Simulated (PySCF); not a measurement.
C3H8O, triplet, at the geometry of the source list (a higher spin typed on purpose: for a closed-shell molecule this is an excited state); DF-R2SCAN/cc-pVDZ (PySCF).

PySCF was given this input:
```python
from pyscf import gto, scf, dft

mol = gto.M(
    atom='''
C    -1.07710000    0.68590000   -0.08530000
C    -0.00730000   -0.39510000   -0.24390000
C     1.37640000    0.13750000    0.10950000
O    -0.25900000   -1.49660000    0.61110000
H    -0.85500000    1.52940000   -0.73240000
H    -1.10320000    1.02880000    0.94600000
H    -2.05950000    0.29720000   -0.34890000
H    -0.00380000   -0.74310000   -1.29220000
H     1.38300000    0.47170000    1.14290000
H     2.11220000   -0.65280000   -0.00230000
H     1.63880000    0.96700000   -0.54030000
H    -1.14540000   -1.83010000    0.43590000
''',
    basis='cc-pvdz',
    spin=2,
    verbose=4,
)

mf = dft.UKS(mol)
mf.xc = 'r2scan'
mf = mf.density_fit(auxbasis='def2-universal-jkfit')
mf.kernel()
mf.analyze()
```

What the program printed (banner, timings and long lists left out):

```
PySCF version 2.14.0

[INPUT] verbose = 4
[INPUT] num. atoms = 12
[INPUT] num. electrons = 34
[INPUT] charge = 0
[INPUT] spin (= nelec alpha-beta = 2S) = 2
[INPUT] symmetry False subgroup None
[INPUT] Mole.unit = angstrom
[INPUT] Symbol           X                Y                Z      unit          X                Y                Z       unit  Magmom
[INPUT]  1 C     -1.077100000000   0.685900000000  -0.085300000000 AA   -2.035424008769   1.296163148839  -0.161193638425 Bohr   0.0
[INPUT]  2 C     -0.007300000000  -0.395100000000  -0.243900000000 AA   -0.013795000709  -0.746630791816  -0.460904201781 Bohr   0.0
[INPUT]  3 C      1.376400000000   0.137500000000   0.109500000000 AA    2.601019037851   0.259837342128   0.206925010640 Bohr   0.0
[INPUT]  4 O     -0.259000000000  -1.496600000000   0.611100000000 AA   -0.489439066262  -2.828164118024   1.154811634722 Bohr   0.0
[INPUT]  5 H     -0.855000000000   1.529400000000  -0.732400000000 AA   -1.615715836503   2.890147134910  -1.384035413631 Bohr   0.0
[INPUT]  6 H     -1.103200000000   1.028800000000   0.946000000000 AA   -2.084745860620   1.944150236953   1.787680913839 Bohr   0.0
[INPUT]  7 H     -2.059500000000   0.297200000000  -0.348900000000 AA   -3.891890953542   0.561626604221  -0.659325444861 Bohr   0.0
[INPUT]  8 H     -0.003800000000  -0.743100000000  -1.292200000000 AA   -0.007180959273  -1.404255483164  -2.441904098163 Bohr   0.0
[INPUT]  9 H      1.383000000000   0.471700000000   1.142900000000 AA    2.613491230273   0.891383812957   2.159767987765 Bohr   0.0
[INPUT] 10 H      2.112200000000  -0.652800000000  -0.002300000000 AA    3.991479520306  -1.233613214116  -0.004346370086 Bohr   0.0
[INPUT] 11 H      1.638800000000   0.967000000000  -0.540300000000 AA    3.096883172937   1.827365162454  -1.021019025103 Bohr   0.0
[INPUT] 12 H     -1.145400000000  -1.830100000000   0.435900000000 AA   -2.164492303077  -3.458387780567   0.823731617698 Bohr   0.0

nuclear repulsion = 135.092941794093
number of shells = 44
number of NR pGTOs = 160
number of NR cGTOs = 96
basis = cc-pvdz
ecp = {}

******** <class 'pyscf.df.df_jk.DFUKS'> ********
method = DFUKS
initial guess = minao
damping factor = 0
level_shift factor = 0
DIIS = <class 'pyscf.scf.diis.CDIIS'>
diis_start_cycle = 1
diis_space = 8
diis_damp = 0
SCF conv_tol = 1e-09
SCF conv_tol_grad = None
SCF max_cycles = 50
direct_scf = False
number electrons alpha = 18  beta = 16
XC library pyscf.dft.libxc version 7.1.2
    S. Lehtola, C. Steigemann, M. J. T. Oliveira, and M. A. L. Marques,  SoftwareX 7, 1–5 (2018)
XC functionals = r2scan
    J. W. Furness, A. D. Kaplan, J. Ning, J. P. Perdew, and J. Sun,  J. Phys. Chem. Lett. 11, 8208–8215 (2020)
    J. W. Furness, A. D. Kaplan, J. Ning, J. P. Perdew, and J. Sun,  J. Phys. Chem. Lett. 11, 9248–9248 (2020)
    J. W. Furness, A. D. Kaplan, J. Ning, J. P. Perdew, and J. Sun,  J. Phys. Chem. Lett. 11, 8208–8215 (2020)
    J. W. Furness, A. D. Kaplan, J. Ning, J. P. Perdew, and J. Sun,  J. Phys. Chem. Lett. 11, 9248–9248 (2020)
radial grids:
    Treutler-Ahlrichs [JCP 102, 346 (1995); DOI:10.1063/1.469408] (M4) radial grids

becke partition: Becke, JCP 88, 2547 (1988); DOI:10.1063/1.454033
pruning grids: <function nwchem_prune>
grids dens level: 3
symmetrized grids: False
atomic radii adjust function: <function treutler_atomic_radii_adjust>
small_rho_cutoff = 0
Set gradient conv threshold to 3.16228e-05
tot grids = 134904
init E= -194.341843448391

cycle= 1 E= -193.907080809253  delta_E= 0.435  |g|= 0.383  |ddm|= 3.54

cycle= 2 E= -193.698614077559  delta_E= 0.208  |g|= 0.781  |ddm|= 3.04

cycle= 3 E= -193.951095854774  delta_E= -0.252  |g|= 0.241  |ddm|= 3.33

cycle= 4 E= -193.984442728039  delta_E= -0.0333  |g|= 0.0988  |ddm|=  1.1

cycle= 5 E= -193.988493548613  delta_E= -0.00405  |g|= 0.0444  |ddm|= 0.362

cycle= 6 E= -193.989642205404  delta_E= -0.00115  |g|= 0.02  |ddm|= 0.271

cycle= 7 E= -193.989874834073  delta_E= -0.000233  |g|= 0.00641  |ddm|= 0.153

cycle= 8 E= -193.989905885488  delta_E= -3.11e-05  |g|= 0.00125  |ddm|= 0.0495

cycle= 9 E= -193.989907737948  delta_E= -1.85e-06  |g|= 0.000642  |ddm|= 0.0208

cycle= 10 E= -193.989908118094  delta_E= -3.8e-07  |g|= 0.000286  |ddm|= 0.00625

cycle= 11 E= -193.989908188439  delta_E= -7.03e-08  |g|= 9.54e-05  |ddm|= 0.00228

cycle= 12 E= -193.989908197177  delta_E= -8.74e-09  |g|= 4.24e-05  |ddm|= 0.0012

cycle= 13 E= -193.989908199193  delta_E= -2.02e-09  |g|= 1.29e-05  |ddm|= 0.000408

cycle= 14 E= -193.989908199403  delta_E= -2.1e-10  |g|= 7.04e-06  |ddm|= 0.000118

Extra cycle  E= -193.989908199261  delta_E= 1.42e-10  |g|= 1.84e-05  |ddm|= 9.92e-05
converged SCF energy = -193.989908199261  <S^2> = 2.004919  2S+1 = 3.0032775
**** SCF Summaries ****
Total Energy =                        -193.989908199261407
Nuclear Repulsion Energy =             135.092941794093150
One-electron Energy =                 -528.083987621615165
Two-electron Energy =                  199.001137628260608
Two-electron Coulomb Energy =          226.671083546272911
DFT Exchange-Correlation Energy =      -27.669945918012306
**** MO energy ****
                             alpha | beta                alpha | beta
MO #1   energy= -19.1058813393484  | -19.0762393096689  occ= 1 | 1
MO #2   energy= -10.146440715915   | -10.1446040775883  occ= 1 | 1
MO #3   energy= -10.0706290798387  | -10.0679756591735  occ= 1 | 1
MO #4   energy= -10.0591400998968  | -10.0592528254746  occ= 1 | 1
MO #5   energy= -1.10674268191577  | -1.04426930615963  occ= 1 | 1
MO #6   energy= -0.787288301835851 | -0.772592535695751 occ= 1 | 1
MO #7   energy= -0.690011745384687 | -0.684253375431626 occ= 1 | 1
MO #8   energy= -0.611801001320482 | -0.597200564626799 occ= 1 | 1
MO #9   energy= -0.55270937986468  | -0.52616855636809  occ= 1 | 1
MO #10  energy= -0.490820363240642 | -0.452893624107394 occ= 1 | 1
MO #11  energy= -0.458222494360714 | -0.444024635919422 occ= 1 | 1
MO #12  energy= -0.41189843994899  | -0.38685946304637  occ= 1 | 1
MO #13  energy= -0.392325023850216 | -0.381192460272011 occ= 1 | 1
MO #14  energy= -0.385020063644383 | -0.37204041532229  occ= 1 | 1
MO #15  energy= -0.374098687113553 | -0.352866662483551 occ= 1 | 1
MO #16  energy= -0.340188130954055 | -0.329132326044063 occ= 1 | 1
MO #17  energy= -0.33761799844356  | -0.254715220140443 occ= 1 | 0
MO #18  energy= -0.0117245133856092 | 0.0510538151838213 occ= 1 | 0
MO #19  energy= 0.0496825265872074 | 0.0830723983612329 occ= 0 | 0
MO #20  energy= 0.0730245157727514 | 0.0998128496141888 occ= 0 | 0
MO #21  energy= 0.0792386560878011 | 0.110109007989826  occ= 0 | 0
MO #22  energy= 0.0992370077105074 | 0.123149160911775  occ= 0 | 0
MO #23  energy= 0.115782965913985  | 0.133753623632423  occ= 0 | 0
MO #24  energy= 0.134507150844178  | 0.149857975506062  occ= 0 | 0
MO #25  energy= 0.147340362119212  | 0.160953657514554  occ= 0 | 0
MO #26  energy= 0.153184561218112  | 0.178759378764238  occ= 0 | 0

To work with the spin densities directly, `use mulliken_meta_spin()` only printing them here.

 ** Mulliken spin pop alpha/beta on meta-lowdin orthogonal AOs **
 ** Mulliken Spin Density (per AO)  **
spin_pop of  0 C 1s       -0.00000
spin_pop of  0 C 2s        0.02254
spin_pop of  0 C 3s        0.00070
spin_pop of  0 C 2px       0.04053
spin_pop of  0 C 2py       0.05492
spin_pop of  0 C 2pz       0.00162
spin_pop of  0 C 3px       0.00127
spin_pop of  0 C 3py       0.00276
spin_pop of  0 C 3pz       0.00026
spin_pop of  0 C 3dxy      0.00011
spin_pop of  0 C 3dyz      0.00002
spin_pop of  0 C 3dz^2     0.00009
spin_pop of  0 C 3dxz      0.00002
spin_pop of  0 C 3dx2-y2    0.00023
spin_pop of  1 C 1s       -0.00000
spin_pop of  1 C 2s       -0.00247
spin_pop of  1 C 3s        0.00081
spin_pop of  1 C 2px       0.00367
spin_pop of  1 C 2py       0.02119
spin_pop of  1 C 2pz       0.05306
spin_pop of  1 C 3px       0.00046
spin_pop of  1 C 3py       0.00105
spin_pop of  1 C 3pz       0.00081
spin_pop of  1 C 3dxy      0.00014
spin_pop of  1 C 3dyz     -0.00017
spin_pop of  1 C 3dz^2     0.00099
spin_pop of  1 C 3dxz      0.00014
spin_pop of  1 C 3dx2-y2   -0.00016
spin_pop of  2 C 1s        0.00000
spin_pop of  2 C 2s        0.00374
spin_pop of  2 C 3s        0.00016
spin_pop of  2 C 2px      -0.00295
spin_pop of  2 C 2py      -0.00250
spin_pop of  2 C 2pz      -0.00169
spin_pop of  2 C 3px       0.00095
spin_pop of  2 C 3py       0.00014
spin_pop of  2 C 3pz       0.00010
spin_pop of  2 C 3dxy      0.00003
spin_pop of  2 C 3dyz     -0.00002
spin_pop of  2 C 3dz^2     0.00008
spin_pop of  2 C 3dxz      0.00017
spin_pop of  2 C 3dx2-y2   -0.00003
spin_pop of  3 O 1s       -0.00001
spin_pop of  3 O 2s        0.09291
spin_pop of  3 O 3s        0.00583
spin_pop of  3 O 2px       0.16390
spin_pop of  3 O 2py       0.31553
spin_pop of  3 O 2pz       0.36632
spin_pop of  3 O 3px       0.00456
spin_pop of  3 O 3py       0.00091
spin_pop of  3 O 3pz       0.00090
spin_pop of  3 O 3dxy      0.00010
spin_pop of  3 O 3dyz     -0.00006
spin_pop of  3 O 3dz^2     0.00027
spin_pop of  3 O 3dxz      0.00023
spin_pop of  3 O 3dx2-y2    0.00053
spin_pop of  4 H 1s        0.04484
spin_pop of  4 H 2s        0.00682
spin_pop of  4 H 2px       0.00016
spin_pop of  4 H 2py      -0.00006
spin_pop of  4 H 2pz      -0.00001
spin_pop of  5 H 1s        0.00374
spin_pop of  5 H 2s        0.00203
spin_pop of  5 H 2px       0.00019
spin_pop of  5 H 2py       0.00005
spin_pop of  5 H 2pz      -0.00000
spin_pop of  6 H 1s        0.01111
spin_pop of  6 H 2s        0.02218
spin_pop of  6 H 2px       0.00001
spin_pop of  6 H 2py       0.00078
spin_pop of  6 H 2pz      -0.00001
spin_pop of  7 H 1s        0.12517
spin_pop of  7 H 2s        0.02929
spin_pop of  7 H 2px       0.00013
spin_pop of  7 H 2py       0.00043
spin_pop of  7 H 2pz       0.00013
spin_pop of  8 H 1s        0.00733
spin_pop of  8 H 2s        0.00060
spin_pop of  8 H 2px       0.00017
spin_pop of  8 H 2py       0.00004
spin_pop of  8 H 2pz       0.00001
spin_pop of  9 H 1s        0.00600
spin_pop of  9 H 2s        0.00195
spin_pop of  9 H 2px       0.00007
spin_pop of  9 H 2py       0.00005
spin_pop of  9 H 2pz      -0.00001
spin_pop of  10 H 1s        0.02956
spin_pop of  10 H 2s        0.00763
spin_pop of  10 H 2px       0.00001
spin_pop of  10 H 2py      -0.00003
spin_pop of  10 H 2pz      -0.00001
spin_pop of  11 H 1s        0.39517
spin_pop of  11 H 2s        0.14978
spin_pop of  11 H 2px      -0.00004
spin_pop of  11 H 2py       0.00001
spin_pop of  11 H 2pz       0.00005
 ** Mulliken Spin Density (per atom)  **
spin density of  0 C =      0.12505
spin density of  1 C =      0.07952
spin density of  2 C =     -0.00181
spin density of  3 O =      0.95193
spin density of  4 H =      0.05174
spin density of  5 H =      0.00601
spin density of  6 H =      0.03407
spin density of  7 H =      0.15514
spin density of  8 H =      0.00816
spin density of  9 H =      0.00806
spin density of  10 H =      0.03716
spin density of  11 H =      0.54497
 ** Mulliken pop alpha/beta on meta-lowdin orthogonal AOs **
 ** Mulliken pop       alpha | beta **
In total            18.00000 | 16.00000
 ** Mulliken atomic charges   ( Nelec_alpha | Nelec_beta ) **
charge of  0C =     -0.31140  (     3.21823      3.09317 )
charge of  1C =      0.13093  (     2.97429      2.89478 )
charge of  2C =     -0.31889  (     3.15854      3.16035 )
charge of  3O =     -0.12771  (     4.53982      3.58789 )
charge of  4H =      0.09604  (     0.47785      0.42611 )
charge of  5H =      0.12037  (     0.44282      0.43681 )
charge of  6H =      0.09697  (     0.46855      0.43448 )
charge of  7H =      0.10999  (     0.52258      0.36743 )
charge of  8H =      0.11681  (     0.44568      0.43752 )
charge of  9H =      0.11332  (     0.44737      0.43931 )
charge of  10H =      0.08836  (     0.47440      0.43724 )
charge of  11H =     -0.11479  (     0.82988      0.28491 )
Dipole moment(X, Y, Z, Debye):  1.92433,  2.29124, -0.48416
```
